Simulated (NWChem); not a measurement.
System: C₂H₆O₂Si; SMILES C=CO[SiH2]O

```xyz
11

C      0.3405    -2.7644    -0.0477
C     -0.2228    -1.5785     0.1797
O     -0.0223    -0.5011    -0.6102
Si    -0.4745     1.0836    -0.3217
O      0.7898     2.0112     0.1995
H      1.0094    -2.9172    -0.8972
H      0.1281    -3.6008     0.6189
H     -0.9017    -1.4225     1.0316
H     -1.5725     1.0277     0.6920
H     -0.8880     1.6670    -1.6146
H      1.1863     1.8062     1.0511
```
Atoms are numbered in this order, from 1.

Results from NWChem. STO-3G and 3-21G are far too small for this property and stand as cheap habits. Coordinates come from a PBE0/def2-SVP optimisation. GIAO values for the isolated, static molecule; σ is the absolute isotropic shielding, δ = σ(reference) − σ with the isolated reference molecule computed at the same levels (1H: tetramethylsilane, 17O: water, 29Si: tetramethylsilane).

What does the run give for Hartree-Fock/STO-3G? Quantities: δ O3 (ppm); δ Si4 (ppm); δ O5 (ppm); δ H6 (ppm); δ H7 (ppm); δ H8 (ppm); δ H9 (ppm).


- δ O3 (ppm): -34.1
- δ Si4 (ppm): -14.7
- δ O5 (ppm): -79.7
- δ H6 (ppm): 4.74
- δ H7 (ppm): 4.57
- δ H8 (ppm): 4.83
- δ H9 (ppm): 2.08
